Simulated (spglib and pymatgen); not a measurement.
```yaml
crystal:
  lattice:
    - [8.70055, 0.00000, 0.00000]
    - [-4.35027, 7.53490, 0.00000]
    - [0.00000, 0.00000, 8.59005]
  atoms:
    - { symbol: Hf, position: [0.80353, 0.60706, 0.94879] }
    - { symbol: Hf, position: [0.19647, 0.39294, 0.05121] }
    - { symbol: Hf, position: [0.19647, 0.80353, 0.44879] }
    - { symbol: Hf, position: [0.80353, 0.19647, 0.55121] }
    - { symbol: Hf, position: [0.39294, 0.19647, 0.94879] }
    - { symbol: Hf, position: [0.60706, 0.80353, 0.05121] }
    - { symbol: Hf, position: [0.19647, 0.39294, 0.44879] }
    - { symbol: Hf, position: [0.80353, 0.60706, 0.55121] }
    - { symbol: Hf, position: [0.80353, 0.19647, 0.94879] }
    - { symbol: Hf, position: [0.19647, 0.80353, 0.05121] }
    - { symbol: Hf, position: [0.60706, 0.80353, 0.44879] }
    - { symbol: Hf, position: [0.39294, 0.19647, 0.55121] }
    - { symbol: Hf, position: [0.45809, 0.91618, 0.75000] }
    - { symbol: Hf, position: [0.54191, 0.08382, 0.25000] }
    - { symbol: Hf, position: [0.54191, 0.45809, 0.25000] }
    - { symbol: Hf, position: [0.45809, 0.54191, 0.75000] }
    - { symbol: Hf, position: [0.08382, 0.54191, 0.75000] }
    - { symbol: Hf, position: [0.91618, 0.45809, 0.25000] }
    - { symbol: W, position: [0.11070, 0.22140, 0.75000] }
    - { symbol: W, position: [0.88930, 0.77860, 0.25000] }
    - { symbol: W, position: [0.88930, 0.11070, 0.25000] }
    - { symbol: W, position: [0.11070, 0.88930, 0.75000] }
    - { symbol: W, position: [0.77860, 0.88930, 0.75000] }
    - { symbol: W, position: [0.22140, 0.11070, 0.25000] }
    - { symbol: W, position: [0.00000, 0.00000, 0.00000] }
    - { symbol: W, position: [0.00000, 0.00000, 0.50000] }
    - { symbol: S, position: [0.66667, 0.33333, 0.75000] }
    - { symbol: S, position: [0.33333, 0.66667, 0.25000] }
```

**Question.** Give it as an XYZ file.

**Answer.** 
```xyz
28
Lattice="8.7005 0.0000 0.0000 -4.3503 7.5349 0.0000 0.0000 0.0000 8.5900" Properties=species:S:1:pos:R:3 pbc="T T T"
Hf     4.3503     4.5741     8.1502
Hf     0.0000     2.9608     0.4399
Hf    -1.7862     6.0545     3.8551
Hf     6.1365     1.4804     4.7349
Hf     2.5641     1.4804     8.1502
Hf     1.7862     6.0545     0.4399
Hf     0.0000     2.9608     3.8551
Hf     4.3503     4.5741     4.7349
Hf     6.1365     1.4804     8.1502
Hf    -1.7862     6.0545     0.4399
Hf     1.7862     6.0545     3.8551
Hf     2.5641     1.4804     4.7349
Hf     0.0000     6.9033     6.4425
Hf     4.3503     0.6316     2.1475
Hf     2.7221     3.4517     2.1475
Hf     1.6282     4.0832     6.4425
Hf    -1.6282     4.0832     6.4425
Hf     5.9785     3.4517     2.1475
W      0.0000     1.6682     6.4425
W      4.3503     5.8667     2.1475
W      7.2558     0.8341     2.1475
W     -2.9055     6.7008     6.4425
W      2.9055     6.7008     6.4425
W      1.4447     0.8341     2.1475
W      0.0000     0.0000     0.0000
W      0.0000     0.0000     4.2950
S      4.3503     2.5116     6.4425
S      0.0000     5.0233     2.1475
```

Structure: Materials Project mp-1193767, relaxed with DFT. By spglib and pymatgen, symprec 0.01 Å.
